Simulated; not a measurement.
# S on Co(0001): change of the work function, part 3 of 4

How does S on the fcc site change the work function of Co(0001) as the layer fills?

Plane-wave DFT, PBE, built-in PAW (set soft_1); PAW set soft_1.

So far, work function, upper face (eV): step 2 (the clean slab) 4.92; step 3 (37 atoms, coverage 0.111 ML, cell 3x3) 5.12.

## (4) Adsorbate added, k-mesh 6×6×1, coverage 0.25 ML

System of this step: S/Co(0001). The cell holds 17 atoms: 16 Co and 1 S. Cell: a = 5.020 Å, b = 5.020 Å, c = 25.913 Å, α = 90.0°, β = 90.0°, γ = 60.0°. Vacuum lies along c.

Another coverage, to see how the dipoles act on each other as their distance changes.

Input file input.yaml:

```yaml
crystal:
  lattice:
    - [5.02, 0.0, 0.0]
    - [2.51, 4.347447527, 0.0]
    - [0.0, 0.0, 25.9132502065]
  atoms:
    - { symbol: Co, position: [0.3333333333, 0.3333333333, 0.3473126655], spin: 1.82 }
    - { symbol: Co, position: [0.0, 0.0, 0.4258674583], spin: 1.76 }
    - { symbol: Co, position: [0.3333333333, 0.3333333333, 0.5047960311], spin: 1.74 }
    - { symbol: Co, position: [0.0, 0.0, 0.5798647242], spin: 1.79 }
    - { symbol: Co, position: [0.3333333333, 0.8333333333, 0.3473126655], spin: 1.82 }
    - { symbol: Co, position: [0.0, 0.5, 0.4258674583], spin: 1.76 }
    - { symbol: Co, position: [0.3333333333, 0.8333333333, 0.5047960311], spin: 1.74 }
    - { symbol: Co, position: [0.0, 0.5, 0.5798647242], spin: 1.79 }
    - { symbol: Co, position: [0.8333333333, 0.3333333333, 0.3473126655], spin: 1.82 }
    - { symbol: Co, position: [0.5, 0.0, 0.4258674583], spin: 1.76 }
    - { symbol: Co, position: [0.8333333333, 0.3333333333, 0.5047960311], spin: 1.74 }
    - { symbol: Co, position: [0.5, 0.0, 0.5798647242], spin: 1.79 }
    - { symbol: Co, position: [0.8333333333, 0.8333333333, 0.3473126655], spin: 1.82 }
    - { symbol: Co, position: [0.5, 0.5, 0.4258674583], spin: 1.76 }
    - { symbol: Co, position: [0.8333333333, 0.8333333333, 0.5047960311], spin: 1.74 }
    - { symbol: Co, position: [0.5, 0.5, 0.5798647242], spin: 1.79 }
    - { symbol: S, position: [0.1666666667, 0.1666666667, 0.6526873345] }
magnetization:
  spin_polarized: true
kpoints:
  mp_grid: { grid: [6, 6, 1] }
hamiltonian:
  xc: pbe
  pseudopotentials: { kind: paw, paw: { folder: soft_1 } }
scf:
  occupations: { method: fermi_dirac, width: 0.1 }
  convergence: { dr2_threshold: 1.0e-08 }
efield:
  axis: 3
  dipole_correction: true
  ramp_position: 0.97
  ramp_width: 0.06
relax:
  f_tol: 0.02
  max_steps: 60
  constraints: [{ sites: [0, 1, 4, 5, 8, 9, 12, 13] }]
output:
  dos: { projected: true, e_range: [-8, 4] }
  write_potential: true
  write_density: true
  volumetric_format: npy
  elf: true
```

Command:

```
dft run input.yaml --threads 4 --pin off --max-ram 16384MiB --backend cpu --events-out ev --progress --plain --runs-dir out
```

Numbers of over 12 decimals in the logs are rounded to 6 here.

Output:

```text
[...]
Crystal: 17 atoms, lattice volume = 565.536 Å³
Basis set: ecut = 420 eV, 11145 PW (Γ), exchange–correlation on 72×72×360 points (8 copies of the dense FFT grid, shifted against one another)
Bands: 184, of which v1, the nominal top of the filled ones, is band 139 counted from 1 (138 counted from 0)
Symmetry: 6 space group operations
k-points: 7 of 36 (time reversal used)
[...]
Starting moments: Σ|m| = 28.44 μB on 16 of 17 sites
[...]
SCF iter   1: F=—  HF=-82909.191137 eV  |F-HF|=—  |Δ(HF+E_count)|=         —  Δρ=3.63e-2 (↑1.17e-2 ↓3.63e-2)  dr2=2.31e1  dr2_m=1.76e0  M=27.578 μB ∫|m|=28.546 μB  β_m=1.00  ethr=3.10e-3  p=-0.000 e·Å  D=-2.64e-7 V/Å  ΔV_dip=0.00 eV  dr2_dipole=1.61e-1  V_vac-E_F(+/−)=7.43/7.43 eV  ⟨swp⟩=8.8  Hψ=12922  notcnv=0  defer=172
[...]
SCF iter  17: F=-82916.639528 eV  HF=-82916.639528 eV  |F-HF|=3.26e-9  |Δ(HF+E_count)|=   5.14e-9  Δρ=5.44e-7 (↑1.68e-7 ↓5.44e-7)  dr2=3.94e-9  dr2_m=2.32e-10  M=27.177 μB ∫|m|=29.669 μB  ethr=1.00e-12  p=-0.086 e·Å  D=-2.75e-2 V/Å  ΔV_dip=0.71 eV  dr2_dipole=6.34e-10  V_vac-E_F(+/−)=5.68/4.97 eV  ⟨swp⟩=14.1  Hψ=19435  notcnv=0
SCF 1 converged in 17 iterations: F = -82916.639528 eV  dr2 = 3.94e-9
[...]
relax step   1: F+E_penalty+E_count = -82916.63952772 eV  Δ(F+E_penalty+E_count) = +0.000e0 eV  max|allowed force component| = 2.523e0 eV/Å  Δτ_max = 0.0000 Å  (17 SCF iters, accepted)
[...]
SCF iter  14: F=-82916.909202 eV  HF=-82916.909202 eV  |F-HF|=1.05e-9  |Δ(HF+E_count)|=   7.80e-9  Δρ=4.72e-7 (↑1.95e-7 ↓4.72e-7)  dr2=2.21e-9  dr2_m=3.54e-10  M=27.051 μB ∫|m|=29.512 μB  ethr=1.00e-12  p=-0.064 e·Å  D=-2.04e-2 V/Å  ΔV_dip=0.53 eV  dr2_dipole=3.48e-10  V_vac-E_F(+/−)=5.50/4.97 eV  ⟨swp⟩=12.4  Hψ=17222  notcnv=0
SCF 2 converged in 14 iterations: F = -82916.909202 eV  dr2 = 2.21e-9
relax step   2: F+E_penalty+E_count = -82916.90920236 eV  Δ(F+E_penalty+E_count) = -2.697e-1 eV  max|allowed force component| = 1.477e0 eV/Å  Δτ_max = 0.1295 Å  (14 SCF iters, accepted)
SCF iter   1: F=—  HF=-82917.032891 eV  |F-HF|=—  |Δ(HF+E_count)|=         —  Δρ=4.10e-3 (↑4.10e-3 ↓2.28e-3)  dr2=1.70e-1  dr2_m=4.30e-2  M=26.830 μB ∫|m|=29.270 μB  β_m=1.00  ethr=6.77e-4  p=-0.064 e·Å  D=-2.04e-2 V/Å  ΔV_dip=0.53 eV  dr2_dipole=5.97e-2  V_vac-E_F(+/−)=5.47/4.94 eV  ⟨swp⟩=5.4  Hψ=6634  notcnv=0  defer=266
[...]
SCF iter  15: F=-82917.019958 eV  HF=-82917.019958 eV  |F-HF|=1.24e-9  |Δ(HF+E_count)|=   2.94e-9  Δρ=4.92e-7 (↑1.85e-7 ↓4.92e-7)  dr2=2.78e-9  dr2_m=2.51e-10  M=26.809 μB ∫|m|=29.216 μB  ethr=1.00e-12  p=-0.039 e·Å  D=-1.24e-2 V/Å  ΔV_dip=0.32 eV  dr2_dipole=1.33e-10  V_vac-E_F(+/−)=5.30/4.98 eV  ⟨swp⟩=12.6  Hψ=17189  notcnv=0
SCF 3 converged in 15 iterations: F = -82917.019958 eV  dr2 = 2.78e-9
relax step   3: F+E_penalty+E_count = -82917.01995761 eV  Δ(F+E_penalty+E_count) = -1.108e-1 eV  max|allowed force component| = 3.687e-1 eV/Å  Δτ_max = 0.1545 Å  (15 SCF iters, accepted)
[...]
relax step   4: F+E_penalty+E_count = -82917.02789769 eV  Δ(F+E_penalty+E_count) = -7.940e-3 eV  max|allowed force component| = 7.623e-2 eV/Å  Δτ_max = 0.0264 Å  (12 SCF iters, accepted)
SCF iter   1: F=—  HF=-82917.029007 eV  |F-HF|=—  |Δ(HF+E_count)|=         —  Δρ=2.90e-4 (↑2.90e-4 ↓2.07e-4)  dr2=7.12e-4  dr2_m=1.99e-4  M=26.879 μB ∫|m|=29.301 μB  β_m=1.00  ethr=4.57e-6  p=-0.042 e·Å  D=-1.36e-2 V/Å  ΔV_dip=0.35 eV  dr2_dipole=5.94e-8  V_vac-E_F(+/−)=5.33/4.98 eV  ⟨swp⟩=2.4  Hψ=4599  notcnv=0  defer=240
[...]
SCF iter  12: F=-82917.028758 eV  HF=-82917.028758 eV  |F-HF|=8.02e-9  |Δ(HF+E_count)|=  8.15e-10  Δρ=8.77e-7 (↑9.87e-8 ↓8.77e-7)  dr2=7.63e-9  dr2_m=8.40e-10  M=26.881 μB ∫|m|=29.304 μB  ethr=1.00e-12  p=-0.043 e·Å  D=-1.37e-2 V/Å  ΔV_dip=0.35 eV  dr2_dipole=9.01e-10  V_vac-E_F(+/−)=5.33/4.97 eV  ⟨swp⟩=9.4  Hψ=15032  notcnv=0
SCF 5 converged in 12 iterations: F = -82917.028758 eV  dr2 = 7.63e-9
relax step   5: F+E_penalty+E_count = -82917.02875831 eV  Δ(F+E_penalty+E_count) = -8.606e-4 eV  max|allowed force component| = 1.248e-2 eV/Å  Δτ_max = 0.0076 Å  (12 SCF iters, accepted)
[...]
SCF converged after 12 iterations
Magnetization: 26.8806 μB (152.4403 up, 125.5597 down)
Absolute magnetization: 29.3299 μB (∫|ρ↑−ρ↓|, with the PAW one-centre terms)
[...]
Per-site moments (μB) at R_I (Å): [(1.826481, 1.030734), (1.761802, 1.017647), (1.746498, 1.000120), (1.539135, 0.901016), (1.826481, 1.030734), (1.761802, 1.017647), (1.746498, 1.000120), (1.539135, 0.901016), (1.826481, 1.030734), (1.761802, 1.017647), (1.746498, 1.000120), (1.539135, 0.901016), (1.810441, 1.030734), (1.787500, 1.030734), (1.642535, 1.017168), (1.899986, 1.000120), (0.036579, 0.901016)]
Free energy (F): -82917.028758 eV
[...]
Internal energy: -82916.454864 eV  (E = F + TS)
E sigma→0 (E₀):  -82916.741811 eV
Entropy (-TS):   -0.573894 eV (-33.758 meV/atom)
Fermi energy:    2.634487 eV
Dipole field:    D = -0.013685 V/Å  (p = -0.042771 e·Å, saw-weighted, corrected)
Work function:   Φ+ = 5.3290 eV   Φ− = 4.9744 eV
[...]
--- Forces (eV/Å), atoms counted from 1 ---
  atom   1  Co    -0.00207883    -0.00120021     0.45602607
  atom   2  Co     0.03707312     0.02140418    -0.47583097
  atom   3  Co    -0.00334931    -0.00193372     0.00412978
  atom   4  Co    -0.00204797    -0.00118240     0.00869155
  atom   5  Co     0.00000000     0.00240043     0.45602607
  atom   6  Co    -0.00000000    -0.04280836    -0.47583097
  atom   7  Co    -0.00000000     0.00386745     0.00412978
  atom   8  Co    -0.00000000     0.00236479     0.00869155
  atom   9  Co     0.00207883    -0.00120021     0.45602607
  atom  10  Co    -0.03707312     0.02140418    -0.47583097
  atom  11  Co     0.00334931    -0.00193372     0.00412978
  atom  12  Co     0.00204797    -0.00118240     0.00869155
  atom  13  Co     0.00000000    -0.00000000     0.48674877
  atom  14  Co    -0.00000000     0.00000000    -0.43045686
  atom  15  Co     0.00000000    -0.00000000    -0.01248493
  atom  16  Co     0.00000000     0.00000000    -0.01138505
  atom  17  S     -0.00000000    -0.00000000    -0.01144937
  max |Σ_I F_I| component: 2.19e-5 eV/Å
--- Band table (eV; the first three rows and the last of 14) ---
  k-point 0 ↑: bands = [... 135 lower, 1.6901, 1.7458, 1.8551, 1.8703, 1.8703, 1.9259, 1.9369, 1.9369, ... 41 higher]
  k-point 1 ↑: bands = [... 135 lower, 1.6314, 1.6444, 1.6790, 1.6993, 1.7158, 1.7477, 1.8342, 1.8440, ... 41 higher]
  k-point 2 ↑: bands = [... 135 lower, 1.3874, 1.3901, 1.4748, 1.5151, 1.5447, 1.5697, 1.5779, 1.6099, ... 41 higher]
  k-point 6 ↓: bands = [... 135 lower, 3.1970, 3.3292, 3.3581, 3.3994, 3.4047, 3.4449, 3.4685, 3.4780, ... 41 higher]
--- Relaxed structure (5 steps of the walk, 5 accepted, 0 SCFs on fresh bases) ---
  F+E_penalty+E_count = -82917.02875831 eV   max|allowed force component| = 1.248e-2 eV/Å
  atoms:
    - { symbol: Co, position: [0.333333, 0.333333, 0.347313] }
    - { symbol: Co, position: [2.66671216701714e-17, 2.66671216701714e-17, 0.425867] }
    - { symbol: Co, position: [0.332724, 0.332724, 0.504697] }
    - { symbol: Co, position: [-0.00353876, -0.00353876, 0.580755] }
    - { symbol: Co, position: [0.333333, 0.833333, 0.347313] }
    - { symbol: Co, position: [5.551115123125783e-17, 0.5, 0.425867] }
    - { symbol: Co, position: [0.332724, 0.834552, 0.504697] }
    - { symbol: Co, position: [-0.00353876, 0.507078, 0.580755] }
    - { symbol: Co, position: [0.833333, 0.333333, 0.347313] }
    - { symbol: Co, position: [0.500000, 2.66671216701714e-17, 0.425867] }
    - { symbol: Co, position: [0.834552, 0.332724, 0.504697] }
    - { symbol: Co, position: [0.507078, -0.00353876, 0.580755] }
    - { symbol: Co, position: [0.833333, 0.833333, 0.347313] }
    - { symbol: Co, position: [0.5, 0.5, 0.425867] }
    - { symbol: Co, position: [0.833333, 0.833333, 0.502915] }
    - { symbol: Co, position: [0.5, 0.5, 0.579556] }
    - { symbol: S, position: [0.166667, 0.166667, 0.642751] }
```

The job ended after 6.6 min (4 threads of Arm Neoverse V1, shared host; peak memory 3.1 GiB).

Relaxation path:

```csv
step,energy less that of the first step (eV),largest force component (eV/Å)
1,0.0000,2.5227
2,-0.2697,1.4769
3,-0.3804,0.3687
4,-0.3884,0.0762
5,-0.3892,0.0125
```

The run keeps the 6 symmetry operations that it works with, so distortions that break them were not tested.

The atoms that moved most (Å):

```csv
atom,dx,dy,dz,length
S17,0.000,0.000,-0.257,0.257
Co15,0.000,0.000,-0.049,0.049
Co12,0.027,-0.015,0.023,0.038
Co8,0.000,0.031,0.023,0.038
Co4,-0.027,-0.015,0.023,0.038
Co16,0.000,0.000,-0.008,0.008
Co11,0.005,-0.003,-0.003,0.006
Co3,-0.005,-0.003,-0.003,0.006
```

The relaxed structure:

```xyz
17
Lattice="5.0200 0.0000 0.0000 2.5100 4.3474 0.0000 0.0000 0.0000 25.9133" Properties=species:S:1:pos:R:3
Co    2.5100    1.4491    9.0000
Co    0.0000    0.0000   11.0356
Co    2.5054    1.4465   13.0784
Co   -0.0266   -0.0154   15.0492
Co    3.7650    3.6229    9.0000
Co    1.2550    2.1737   11.0356
Co    3.7650    3.6282   13.0784
Co    1.2550    2.2045   15.0492
Co    5.0200    1.4491    9.0000
Co    2.5100    0.0000   11.0356
Co    5.0246    1.4465   13.0784
Co    2.5366   -0.0154   15.0492
Co    6.2750    3.6229    9.0000
Co    3.7650    2.1737   11.0356
Co    6.2750    3.6229   13.0322
Co    3.7650    2.1737   15.0182
S     1.2550    0.7246   16.6558
```

This step gave:

| Property | Result |
| --- | --- |
| energy at zero smearing | -82916.7418 eV |
| total moment | 26.88 μB |
| work function, upper face | 5.329 eV |
| work function, lower face | 4.974 eV |
| dipole along the normal | -0.04277 e·Å |
| step between the vacuum levels | 0.3546 eV |

The density of states has structure finer than the step of the table below, so its rows give means over 0.25 eV, whole bins alone (the curve runs from -8 to 1.98 eV). Peaks (eV: height): total -2.560: 53.9, -2.350: 54.2, -1.350: 52.9, -1.110: 64.4, -0.900: 70.1, -0.840: 73.7, -0.780: 51.0; up -2.560: 48.1, -2.380: 36.3, -2.110: 36.7, -1.560: 30.6, -1.080: 42.0, -0.900: 35.0, -0.780: 31.8; down -1.110: 33.9, -0.900: 35.2, -0.840: 40.0, -0.360: 31.0, 0.030: 36.9, 1.080: 39.5, 1.140: 31.8.

Table of density of states by energy, zero at the Fermi level; means over each step; values in states/eV a cell:

```csv
energy (eV),total,up,down
-7.75,0.976,0.493,0.484
-7.50,0.935,0.477,0.458
-7.25,1.01,0.520,0.491
-7.00,2.18,1.23,0.949
-6.75,2.21,1.05,1.16
-6.50,1.97,1.10,0.873
-6.25,2.30,1.15,1.16
-6.00,2.89,1.66,1.24
-5.75,3.13,1.65,1.48
-5.50,2.96,1.97,0.991
-5.25,6.99,5.33,1.66
-5.00,9.57,6.81,2.76
-4.75,14.5,10.9,3.57
-4.50,13.8,10.8,2.99
-4.25,21.5,14.3,7.18
-4.00,17.6,13.0,4.64
-3.75,20.9,13.8,7.03
-3.50,17.9,11.8,6.11
-3.25,25.1,15.0,10.1
-3.00,25.6,14.7,10.9
-2.75,31.2,20.7,10.5
-2.50,38.8,31.2,7.63
-2.25,40.0,23.6,16.4
-2.00,31.0,20.3,10.7
-1.75,24.0,17.5,6.52
-1.50,36.8,20.7,16.1
-1.25,42.1,21.5,20.5
-1.00,52.0,27.6,24.5
-0.75,45.1,20.6,24.5
-0.50,23.6,6.02,17.6
-0.25,23.0,6.07,16.9
0.00,17.7,1.93,15.7
0.25,17.2,2.28,14.9
0.50,18.6,2.45,16.1
0.75,21.8,2.83,19.0
1.00,30.0,2.59,27.5
1.25,22.0,4.10,17.9
1.50,6.72,1.66,5.06
1.75,5.96,2.90,3.06
```

Projected DOS per atom over height of the atomic layer and energy from the Fermi level. Layers: Co4 Co4 Co4 Co4 S from below.

Values in states/eV, 22 rows by 5 columns, each cell a mean:
```
0.35 0.26 0.27 0.33 0.33
0.81 1.09 1.06 0.96 0.54
1.67 1.74 1.68 1.34 0.32
1.34 0.92 0.90 1.22 0.33
1.04 0.87 0.87 1.13 0.55
1.62 1.47 1.54 1.77 0.64
3.18 2.96 2.97 2.61 0.30
2.68 2.11 1.99 2.40 0.30
1.96 1.55 1.50 1.76 0.51
2.71 2.19 2.06 2.32 0.44
2.02 1.92 2.13 1.99 0.73
1.15 1.50 1.47 1.24 0.95
1.18 1.37 1.30 1.00 0.98
0.77 1.22 1.27 1.11 1.89
0.55 0.99 0.93 0.75 1.52
0.33 0.53 0.63 0.63 1.10
0.15 0.16 0.18 0.21 0.33
0.11 0.21 0.22 0.16 0.15
0.11 0.14 0.14 0.11 0.11
0.10 0.16 0.18 0.09 0.08
0.02 0.09 0.10 0.03 0.02
0.02 0.09 0.10 0.02 0.02
```
Columns: height of the atomic layer (Å) from 9 to 16.7 (not evenly spaced); rows upwards: energy from the Fermi level (eV) from -7.96 to 1.95.

Projected DOS per atom, spin up over height of the atomic layer and energy from the Fermi level. Layers: Co4 Co4 Co4 Co4 S from below.

Values in states/eV, 22 rows by 5 columns, each cell a mean:
```
0.12 0.09 0.08 0.13 0.14
0.12 0.12 0.08 0.13 0.20
0.12 0.14 0.15 0.12 0.15
0.14 0.09 0.12 0.13 0.22
0.16 0.19 0.17 0.26 0.36
0.33 0.37 0.49 0.62 0.46
1.37 1.80 1.80 1.28 0.18
1.59 1.17 1.05 1.28 0.22
1.47 0.96 0.91 1.17 0.32
1.95 1.38 1.37 1.66 0.22
1.62 1.31 1.35 1.33 0.20
0.74 0.84 0.81 0.84 0.47
0.94 0.90 0.88 0.76 0.44
0.59 0.94 0.96 0.74 0.55
0.45 0.86 0.75 0.54 0.86
0.20 0.41 0.51 0.47 0.74
0.10 0.09 0.11 0.14 0.23
0.06 0.12 0.11 0.09 0.08
0.05 0.07 0.08 0.06 0.06
0.05 0.08 0.09 0.05 0.04
0.01 0.05 0.05 0.01 0.01
0.01 0.05 0.05 0.01 0.01
```
Columns: height of the atomic layer (Å) from 9 to 16.7 (not evenly spaced); rows upwards: energy from the Fermi level (eV) from -7.96 to 1.95.

Projected DOS per atom, spin down over height of the atomic layer and energy from the Fermi level. Layers: Co4 Co4 Co4 Co4 S from below.

Ten even steps from '0' (0.01 states/eV) to '9' (1.81 states/eV), each cell a mean:
```
10110
35541
88860
64460
43340
76560
96670
65560
23331
44331
23432
23322
12212
01117
00013
00001
00000
00000
00000
00000
00000
00000
```
Columns: height of the atomic layer (Å) from 9 to 16.7 (not evenly spaced); rows upwards: energy from the Fermi level (eV) from -7.96 to 1.95.

Site moment by atom:

```csv
atom,site moment (μB)
Co1,1.83
Co2,1.76
Co3,1.75
Co4,1.54
Co5,1.83
Co6,1.76
Co7,1.75
Co8,1.54
Co9,1.83
Co10,1.76
Co11,1.75
Co12,1.54
Co13,1.81
Co14,1.79
Co15,1.64
Co16,1.90
S17,0.04
```

Spin density in the ca plane at fractional y = 0.000, with atoms of Co within 0.2 Å of it.

Ten even steps from '0' (0.0 e/Å³) to '9' (4.9 e/Å³), each cell a mean:
```
00000000351000000003520000000000000000000000
00000000000000000000000000000000000000000000
00000000000000000000000000000000000000000000
00000000000000000000000000000000000000000000
00000000000000000000000000000000000000000000
00000000351000000003520000000000000000000000
00000000692000000004820000000000000000000000
00000000120000000001100000000000000000000000
00000000000000000000000000000000000000000000
00000000000000000000000000000000000000000000
00000000000000000000000000000000000000000000
00000000120000000001100000000000000000000000
00000000692000000004820000000000000000000000
```
Columns run along c (16.0 Å, from fractional 0.30 to 0.92 of the cell), rows up along a (5.0 Å). Atoms in or near the plane, at fractional coordinates: Co at (0.43, 0.00), Co at (0.58, 0.00), Co at (0.43, 0.50), Co at (0.58, 0.51).

Valence density in the ca plane at fractional y = 0.000, with atoms of Co within 0.2 Å of it. It is the smooth field of the valence electrons, not physical close to the nuclei.

Ten steps, logarithmic in the rise over the least value, from '0' (0 e/Å³) to '9' (39 e/Å³), each cell a mean:
```
00111114786211111147962000000000000000000000
00111112343111111123431000000000000000000000
01232111111112321111110000000000000000000000
01232111111112321111110000000000000000000000
00111112343111111123431000000000000000000000
00111114786211111147962000000000000000000000
00111115897211111148973100000000000000000000
00111113564111111125642111000000000000000000
01122111221111221111211222100000000000000000
01232111111112331111111222100000000000000000
01122111221111221111211222100000000000000000
00111113564111111125642111000000000000000000
00111115897211111148973100000000000000000000
```
Columns run along c (16.0 Å, from fractional 0.30 to 0.92 of the cell), rows up along a (5.0 Å). Atoms in or near the plane, at fractional coordinates: Co at (0.43, 0.00), Co at (0.58, 0.00), Co at (0.43, 0.50), Co at (0.58, 0.51).

Electrostatic potential energy in the ca plane at fractional y = 0.000, with atoms of Co within 0.2 Å of it. With pseudopotentials it is smooth inside the atoms' cores, unlike the true potential.

Ten even steps from '0' (-43 eV) to '9' (8 eV), each cell a mean:
```
99988972000588889830005899999999999999999999
99877886324888778863137999999999999999999999
98534788888886347888789999999999999999999999
98534788888886347888789999999999999999999999
99877886324888778863137999999999999999999999
99988972000588889830005899999999999999999999
99999972000489999720004899999999999999999999
99888884001788888851016888999999999999999999
98656888657887557887678766899999999999999999
98534799888986336898888644799999999999999999
98656888657887557887678766899999999999999999
99888884001788888851016888999999999999999999
99999972000489999720004899999999999999999999
```
Columns run along c (16.0 Å, from fractional 0.30 to 0.92 of the cell; values clipped at the 3rd and 97th percentile), rows up along a (5.0 Å). Atoms in or near the plane, at fractional coordinates: Co at (0.43, 0.00), Co at (0.58, 0.00), Co at (0.43, 0.50), Co at (0.58, 0.51).

The relaxation took 5 steps and lowered the energy by 0.39 eV; the largest force on the free atoms ends at 0.012 eV/Å.

By hand: a sheet of dipoles makes a step −p/(ε₀A) in the electron's potential. With e/ε₀ = 180.95 V·Å, p = -0.04277 e·Å and A = 21.82 Å², that is −180.95 × (-0.04277) / 21.82 = +0.355 eV, and the two vacuum levels of the run differ by +0.355 eV.

The covered face has 5.33 eV, +0.40 eV against the clean one; the bare back face has moved by -0.01 eV, a measure of how thin the slab is.

(Continued in part 4 of 4.)

[Logs are printed without paths, hosts, clocks, repeated set-up lines and the standing remarks that a program may print on its own settings, such as how far it seeks lower states.]

[Hosts, paths, dates, database ids (printed as entryN), source tags and the programs' standing remarks are cut or masked in the printed files.]

[Maps of the electrostatic potential energy from the program leave out the sawtooth potential of an applied field or a dipole correction, so their vacuum need not be flat; planar profiles and work functions include it.]
